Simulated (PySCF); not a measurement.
HNa, charge +1, doublet, geometry from GFN2-xTB (such geometries of metal compounds can be far from the true shape) (a state made from the parent by changing its charge; the spin is typed, not shown lowest); REVPBE/def2-SVP (PySCF).

Input for PySCF:
```python
from pyscf import gto, scf, dft

mol = gto.Mole()
mol.atom = '''
    Na   -0.00000000   -0.00000000   -0.20220570
    H     0.00000000    0.00000000    2.22426270
'''
mol.basis = 'def2-svp'
mol.charge = 1
mol.spin = 1
mol.verbose = 4
mol.build()

mf = dft.UKS(mol)
mf.xc = 'revpbe'
mf.grids.atom_grid = (99, 590)
mf.grids.prune = None
mf.kernel()
```

Output, abridged:

```
PySCF version 2.14.0

[INPUT] verbose = 4
[INPUT] num. atoms = 2
[INPUT] num. electrons = 11
[INPUT] charge = 1
[INPUT] spin (= nelec alpha-beta = 2S) = 1
[INPUT] symmetry False subgroup None
[INPUT] Mole.unit = angstrom
[INPUT] Symbol           X                Y                Z      unit          X                Y                Z       unit  Magmom
[INPUT]  1 Na     0.000000000000   0.000000000000  -0.202205700000 AA    0.000000000000   0.000000000000  -0.382113393826 Bohr   0.0
[INPUT]  2 H      0.000000000000   0.000000000000   2.224262700000 AA    0.000000000000   0.000000000000   4.203247332086 Bohr   0.0

nuclear repulsion = 2.39893885291067
number of shells = 10
number of NR pGTOs = 40
number of NR cGTOs = 20
basis = def2-svp
ecp = {}

******** <class 'pyscf.dft.uks.UKS'> ********
method = UKS
initial guess = minao
damping factor = 0
level_shift factor = 0
DIIS = <class 'pyscf.scf.diis.CDIIS'>
diis_start_cycle = 1
diis_space = 8
diis_damp = 0
SCF conv_tol = 1e-09
SCF conv_tol_grad = None
SCF max_cycles = 50
direct_scf = True
direct_scf_tol = 1e-13
number electrons alpha = 6  beta = 5
XC library pyscf.dft.libxc version 7.1.2
    S. Lehtola, C. Steigemann, M. J. T. Oliveira, and M. A. L. Marques,  SoftwareX 7, 1–5 (2018)
XC functionals = revpbe
    Y. Zhang and W. Yang,  Phys. Rev. Lett. 80, 890 (1998)
    J. P. Perdew, K. Burke, and M. Ernzerhof,  Phys. Rev. Lett. 77, 3865 (1996)
    J. P. Perdew, K. Burke, and M. Ernzerhof,  Phys. Rev. Lett. 78, 1396 (1997)
radial grids:
    Treutler-Ahlrichs [JCP 102, 346 (1995); DOI:10.1063/1.469408] (M4) radial grids

becke partition: Becke, JCP 88, 2547 (1988); DOI:10.1063/1.454033
pruning grids: None
grids dens level: 3
symmetrized grids: False
atomic radii adjust function: <function treutler_atomic_radii_adjust>
User specified grid scheme (99, 590)
small_rho_cutoff = 0
Set gradient conv threshold to 3.16228e-05
tot grids = 116824
init E= -162.626000214551

cycle= 1 E= -162.481561838851  delta_E= 0.144  |g|= 0.0668  |ddm|= 0.611
cycle= 2 E= -162.488305022584  delta_E= -0.00674  |g|= 0.00993  |ddm|= 0.18
cycle= 3 E= -162.488476922345  delta_E= -0.000172  |g|= 0.000552  |ddm|= 0.0275
cycle= 4 E= -162.488477340002  delta_E= -4.18e-07  |g|= 4.1e-05  |ddm|= 0.00142
cycle= 5 E= -162.488477341107  delta_E= -1.1e-09  |g|= 5.61e-06  |ddm|= 5.71e-05
cycle= 6 E= -162.488477341124  delta_E= -1.73e-11  |g|= 1.98e-07  |ddm|= 5.43e-06
Extra cycle  E= -162.488477341124  delta_E= 8.53e-14  |g|= 2.99e-08  |ddm|= 2.4e-07
converged SCF energy = -162.488477341124  <S^2> = 0.75000147  2S+1 = 2.0000015
```
